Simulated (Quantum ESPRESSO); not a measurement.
NaPH₆, space group Fm-3m (No. 225):

```
CELL_PARAMETERS angstrom
      0.00000     3.71596     3.71596
      3.71596     0.00000     3.71596
      3.71596     3.71596     0.00000
ATOMIC_POSITIONS crystal
  Na 0.50000 0.50000 0.50000
  H  0.79952 0.20048 0.79952
  H  0.20048 0.79952 0.20048
  H  0.79952 0.20048 0.20048
  H  0.20048 0.79952 0.79952
  H  0.79952 0.79952 0.20048
  H  0.20048 0.20048 0.79952
  P  0.00000 0.00000 0.00000
```
Geometry: a computed entry of the Materials Project; it was not checked against measured cells. It is NaPH6 in Fm-3m; whether this form has been observed was not checked. Stability against distortions was not tested.

| site | Wyckoff letter | site symmetry |
|---|---|---|
| Na | b | m-3m |
| H | e | 4mm |
| P | a | m-3m |

Cores are frozen. Against all-electron runs on small test molecules, this scheme's |Vzz| missed by −3 to +1 % on H.

Where does symmetry force the field gradient to vanish or to be axial, and what does PBE PAW (JTH datasets; density from pw.x of a modified build of Quantum ESPRESSO, gradients reconstructed from it by a script) give?


| site | by symmetry | Vzz (a.u.) | η_Q |
|---|---|---|---|
| Na | vanishes (cubic site) | 0 | – |
| H | axial, η = 0 (an axis of order 3 or more) | 0.143 | 0.00 |
| P | vanishes (cubic site) | 0 | – |
